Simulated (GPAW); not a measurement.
# 1T-ZnBrI monolayer: work function by functional and basis, part 2 of 2

Wanted: work functions and dipole of 1T-ZnBrI monolayer, with the cost of each level. Where a layer proves gapped, the work function hangs on where the smearing puts the Fermi level, and the band edges take its place.

GPAW 26.7.0; GPAW, PAW setups; layer in a repeated cell with vacuum, relaxation of atoms and in-plane cell (the session's first sound run).

So far, upper work function (eV): step 3 (the slab's potential, PBE, GPAW) 5.13; step 4 (self-consistent run: xc = "vdW-DF2", GPAW, PAW setups, GPAW) 5.62; step 5 (OptPBE vdW: xc = "optPBE-vdW", GPAW, PAW setups, GPAW) 5.33; step 6 (self-consistent run: xc = "LDA") 5.48.

## 7. Self-consistent run: xc = "revPBE"

The same geometry under revPBE, to see how far the functional moves the levels against the vacuum.

run.py reads:

```python
import json
import numpy as np
from ase import Atoms
from gpaw import GPAW, PW

slab = Atoms(
    ['I', 'Zn', 'Br'],
    positions=[
        [1.98229, 1.14447, 9.00000],
        [-0.00000, -0.00000, 10.65770],
        [-0.00000, 2.28896, 12.09522]],
    cell=[[3.96459, -0.0, 0.0], [-1.98229, 3.43343, 0.0], [0.0, 0.0, 21.0952]],
    pbc=[True, True, False])

slab.calc = GPAW(mode=PW(400), xc='revPBE', kpts={'size': (9, 9, 1), 'gamma': True},
                 occupations={'name': 'fermi-dirac', 'width': 0.05}, nbands='160%',
                 convergence={'density': 1e-05}, maxiter=200,
                 poissonsolver={'dipolelayer': 'xy'},
                 symmetry={'tolerance': 1e-3}, txt='slab.txt')
result = {}
energy = slab.get_potential_energy()
fermi = slab.calc.get_fermi_level()
v = slab.calc.get_electrostatic_potential().mean((0, 1)) - fermi
n = slab.calc.get_pseudo_density().mean((0, 1))
L = slab.cell[2, 2]
z = np.arange(len(v)) * L / len(v)
low, high = slab.positions[:, 2].min(), slab.positions[:, 2].max()
below, above = np.interp([low - 6.8, high + 6.8], z, v)
slopes = [np.interp(x, z, np.gradient(v, z)) for x in (low - 6.8, high + 6.8)]
eps = np.array([[slab.calc.get_eigenvalues(k, s) for k in range(len(slab.calc.get_ibz_k_points()))]
                for s in range(slab.calc.get_number_of_spins())]) - fermi
top, bottom = eps[eps < 0].max(), eps[eps > 0].min()
dipole = slab.get_dipole_moment()[2]
print(f'energy {energy:.4f} eV, Fermi level {fermi:.4f} eV, dipole {dipole:.5f} e A')
print(f'potential 6.8 A off the faces, from the Fermi level: lower {below:.4f} eV, upper {above:.4f} eV')
print(f'slope of the potential there: lower {slopes[0]:.5f}, upper {slopes[1]:.5f} eV/A')
print(f'nearest levels on the mesh: {top:.4f} and {bottom:.4f} eV')
print('magnetic moment', round(slab.get_magnetic_moment(), 3))
result.update(energy=energy, fermi=fermi, dipole=dipole, below=below, above=above, slopes=slopes, edges=[top, bottom],
              z=z.tolist(), v=v.tolist(), n=n.tolist(), positions=slab.positions.tolist(),
              forces=slab.get_forces(apply_constraint=False).tolist(), moments=slab.get_magnetic_moments().tolist())
json.dump(result, open('result.json', 'w'))
```

On the command line:

```sh
$ OMP_NUM_THREADS=1 OPENBLAS_NUM_THREADS=1 python run.py
```

Run time: 22 s. Hardware: 1 thread of Arm Neoverse V1, shared host; peak memory 0.22 GiB.

Numbers from this step:

| Item | Value |
| --- | --- |
| dipole along the normal | -0.02813 e·Å |
| levels nearest the Fermi level on the mesh | -1.248, 1.098 eV from the Fermi level |
| upper work function | 5.013 eV |
| lower work function | 4.637 eV |
| upper ionisation energy | 6.261 eV |

Table of electrostatic potential energy of an electron (without an applied field's), less the Fermi level, planar mean by z:

```
z (Å)  electrostatic potential energy of an electron (without an applied field's), less the Fermi level, planar mean (eV)
    0                                                                                                                4.83
    1                                                                                                                4.64
    2                                                                                                                4.64
    3                                                                                                                4.64
    4                                                                                                                4.64
    5                                                                                                                4.64
    6                                                                                                                4.63
    7                                                                                                                4.48
    8                                                                                                                1.64
    9                                                                                                               -16.5
   10                                                                                                               -2.53
   11                                                                                                               -4.55
   12                                                                                                               -11.0
   13                                                                                                                2.61
   14                                                                                                                4.91
   15                                                                                                                5.01
   16                                                                                                                5.01
   17                                                                                                                5.01
   18                                                                                                                5.01
   19                                                                                                                5.01
   20                                                                                                                5.01
```

The highest filled level lies 1.25 eV under the Fermi level, so the ionisation energy from the upper face is 5.013 + 1.25 = 6.261 eV, against 6.338 eV in the base run.

## 8. Self-consistent run: xc = "RPBE"

The same geometry under RPBE, to see how far the functional moves the levels against the vacuum.

Changes to run.py since step 7:

```diff
@@ -14,3 +14,3 @@
 
-slab.calc = GPAW(mode=PW(400), xc='revPBE', kpts={'size': (9, 9, 1), 'gamma': True},
+slab.calc = GPAW(mode=PW(400), xc='RPBE', kpts={'size': (9, 9, 1), 'gamma': True},
                  occupations={'name': 'fermi-dirac', 'width': 0.05}, nbands='160%',
```

It took 22 s on 1 thread; peak memory 0.22 GiB.

This step gave:

* dipole along the normal: -0.02844 e·Å
* levels nearest the Fermi level on the mesh: -1.269, 1.100 eV from the Fermi level
* upper work function: 5.002 eV
* lower work function: 4.621 eV
* upper ionisation energy: 6.271 eV

The highest filled level lies 1.27 eV under the Fermi level, so the ionisation energy from the upper face is 5.002 + 1.27 = 6.271 eV, against 6.338 eV in the base run.

## 9. Real-space grid: mode = "fd"

A real-space grid is a second complete basis, so it checks the plane-wave result.

Changes to run.py since step 8:

```diff
@@ -3,3 +3,3 @@
 from ase import Atoms
-from gpaw import GPAW, PW
+from gpaw import GPAW
 
@@ -14,3 +14,3 @@
 
-slab.calc = GPAW(mode=PW(400), xc='RPBE', kpts={'size': (9, 9, 1), 'gamma': True},
+slab.calc = GPAW(mode='fd', h=0.18, xc='PBE', kpts={'size': (9, 9, 1), 'gamma': True},
                  occupations={'name': 'fermi-dirac', 'width': 0.05}, nbands='160%',
```

Wall time 84 s (1 thread); peak memory 0.51 GiB.

This step gave:

- dipole along the normal: -0.02834 e·Å
- levels nearest the Fermi level on the mesh: -1.139, 1.129 eV from the Fermi level
- upper work function: 5.198 eV
- lower work function: 4.820 eV
- upper ionisation energy: 6.338 eV

The highest filled level lies 1.14 eV under the Fermi level, so the ionisation energy from the upper face is 5.198 + 1.14 = 6.338 eV, against 6.338 eV in the base run.

## 10. Atomic orbitals: mode = "lcao"

Atom-centred orbitals end a few angstrom from the surface, which tests how much the density's tail matters.

Changes to run.py since step 9:

```diff
@@ -14,4 +14,4 @@
 
-slab.calc = GPAW(mode='fd', h=0.18, xc='PBE', kpts={'size': (9, 9, 1), 'gamma': True},
-                 occupations={'name': 'fermi-dirac', 'width': 0.05}, nbands='160%',
+slab.calc = GPAW(mode='lcao', basis='dzp', h=0.18, xc='PBE', kpts={'size': (9, 9, 1), 'gamma': True},
+                 occupations={'name': 'fermi-dirac', 'width': 0.05}, nbands='120%',
                  convergence={'density': 1e-05}, maxiter=200,
```

Elapsed: 27 s, on 1 thread; peak memory 0.3 GiB.

This step gave:

```yaml
dipole_along_the_normal: -0.04454 e·Å
levels_nearest_the_fermi_level_on_the_mesh: -1.394, 1.073 eV from the Fermi level
upper_work_function: 5.007 eV
lower_work_function: 4.414 eV
upper_ionisation_energy: 6.401 eV
```

Electrostatic potential energy of an electron (without an applied field's), less the Fermi level, planar mean against z:

```
z (Å)  electrostatic potential energy of an electron (without an applied field's), less the Fermi level, planar mean (eV)
    0                                                                                                                4.71
    1                                                                                                                4.41
    2                                                                                                                4.41
    3                                                                                                                4.41
    4                                                                                                                4.41
    5                                                                                                                4.41
    6                                                                                                                4.41
    7                                                                                                                4.34
    8                                                                                                                1.61
    9                                                                                                               -16.8
   10                                                                                                               -2.73
   11                                                                                                               -4.64
   12                                                                                                               -11.2
   13                                                                                                                2.69
   14                                                                                                                4.95
   15                                                                                                                5.01
   16                                                                                                                5.01
   17                                                                                                                5.01
   18                                                                                                                5.01
   19                                                                                                                5.01
   20                                                                                                                5.01
   21                                                                                                                5.01
```

The highest filled level lies 1.39 eV under the Fermi level, so the ionisation energy from the upper face is 5.007 + 1.39 = 6.401 eV, against 6.338 eV in the base run.

## 11. Cost and result by level

Times are for 1 thread of Arm Neoverse V1, shared host. The runs compared:

```
no.         run  upper ionisation energy (eV)  time  memory (GiB)
  1          pw                         6.338  22 s          0.22
  2     vdW DF2                         6.666  33 s          0.42
  3  optPBE vdW                         6.558  33 s          0.42
  4         LDA                         6.556  21 s          0.21
  5      revPBE                         6.261  22 s          0.22
  6        RPBE                         6.271  22 s          0.22
  7          fd                         6.338  84 s          0.51
  8        lcao                         6.401  27 s           0.3
```

## 12. Side by side

Results and costs are gathered.

This step: comparison of work functions, dipole and cost (GPAW 26.7.0).

Ladder, by row:

```
      step  code  work function, upper (eV)  work function, lower (eV)  dipole (e Å)  wall time (s)  peak memory (GiB)  threads
        pw  GPAW                      5.134                      4.755      -0.02829          22.37               0.22        1
   vdW-DF2  GPAW                      5.619                      5.224      -0.02947          33.44               0.42        1
optPBE-vdW  GPAW                      5.329                       4.95      -0.02832          32.54               0.42        1
       LDA  GPAW                      5.484                      5.106       -0.0282          21.35               0.21        1
    revPBE  GPAW                      5.013                      4.637      -0.02813          22.32               0.22        1
      RPBE  GPAW                      5.002                      4.621      -0.02844          22.45               0.22        1
        fd  GPAW                      5.198                       4.82      -0.02834          83.94               0.51        1
      lcao  GPAW                      5.007                      4.414      -0.04454          27.44                0.3        1
```

## 13. A changed run

One more run, with changed settings.

This step: GPAW, PAW setups; slab in vacuum (GPAW 26.7.0).

Changes to run.py since step 10:

```diff
@@ -3,3 +3,3 @@
 from ase import Atoms
-from gpaw import GPAW
+from gpaw import GPAW, PW
 
@@ -14,5 +14,5 @@
 
-slab.calc = GPAW(mode='lcao', basis='dzp', h=0.18, xc='PBE', kpts={'size': (9, 9, 1), 'gamma': True},
-                 occupations={'name': 'fermi-dirac', 'width': 0.05}, nbands='120%',
-                 convergence={'density': 1e-05}, maxiter=200,
+slab.calc = GPAW(mode=PW(400), xc='PBE', kpts={'size': (9, 9, 1), 'gamma': True},
+                 occupations={'name': 'fermi-dirac', 'width': 0.05}, nbands='160%',
+                 convergence={'density': 1e-05}, maxiter=100,
                  poissonsolver={'dipolelayer': 'xy'},
@@ -27,4 +27,4 @@
 low, high = slab.positions[:, 2].min(), slab.positions[:, 2].max()
-below, above = np.interp([low - 6.8, high + 6.8], z, v)
-slopes = [np.interp(x, z, np.gradient(v, z)) for x in (low - 6.8, high + 6.8)]
+below, above = np.interp([low - 1.0, high + 1.0], z, v)
+slopes = [np.interp(x, z, np.gradient(v, z)) for x in (low - 1.0, high + 1.0)]
 eps = np.array([[slab.calc.get_eigenvalues(k, s) for k in range(len(slab.calc.get_ibz_k_points()))]
@@ -34,3 +34,3 @@
 print(f'energy {energy:.4f} eV, Fermi level {fermi:.4f} eV, dipole {dipole:.5f} e A')
-print(f'potential 6.8 A off the faces, from the Fermi level: lower {below:.4f} eV, upper {above:.4f} eV')
+print(f'potential 1.0 A off the faces, from the Fermi level: lower {below:.4f} eV, upper {above:.4f} eV')
 print(f'slope of the potential there: lower {slopes[0]:.5f}, upper {slopes[1]:.5f} eV/A')
```

Wall time 22 s (1 thread); peak memory 0.22 GiB.

The run finished. A setting was moved off its sound value on purpose, so it serves as a test and not as the result.

The fault put into the input: the potential probed 1 A off the face (probe = 1.0).

## 14. Results

```yaml
work_function_upper_and_lower_face_fermi_level_placed_in_the_gap_by_the_smearing: 5.134 and 4.755 eV
ionisation_energy_from_the_upper_face_highest_filled_level_on_the_mesh: 6.34 eV
electron_affinity_from_the_upper_face_lowest_empty_kohn_sham_level_on_the_mesh: 4.07 eV
dipole_along_the_normal: -0.0283 e Å
```

In words: With plane waves and PBE the ionisation energy from the upper face is 6.34 eV and the Kohn-Sham electron affinity 4.07 eV. The two faces differ by 0.38 eV, the step that the slab's dipole makes (e p/(ε0 A) gives 0.38 eV), so the dipole layer is needed. The levels nearest the Fermi level on the mesh lie 2.26 eV apart, so the slab is gapped there: the smearing puts the Fermi level inside the gap, and from either face the ionisation energy is the work function plus 1.2 eV. Both are Kohn-Sham levels on the mesh, and semilocal gaps are too small, so the affinity tends to come out too large and the ionisation energy too small. Work functions of a gapped slab move with the place of the Fermi level in the gap; over the runs without a planted fault the highest filled level on the mesh lies 6.26 (revPBE) to 6.67 eV (vdW-DF2) under the upper vacuum level. The starting lattice was a guess from atomic radii; the relaxation moved it by 7 %. With elements this heavy, spin-orbit coupling can move band edges by tenths of an eV. The relaxation of atoms and cell ran in a fully periodic cell without the dipole layer, so the atoms of this polar layer felt a small spurious field. The layer's cell and atoms come from the relaxation; spin-orbit coupling and temperature are left out.

[Logs are printed without paths, hosts, clocks, repeated set-up lines and the standing remarks that a program may print on its own settings, such as how far it seeks lower states.]

[Hosts, paths, dates, database ids (printed as entryN), source tags and the programs' standing remarks are cut or masked in the printed files.]
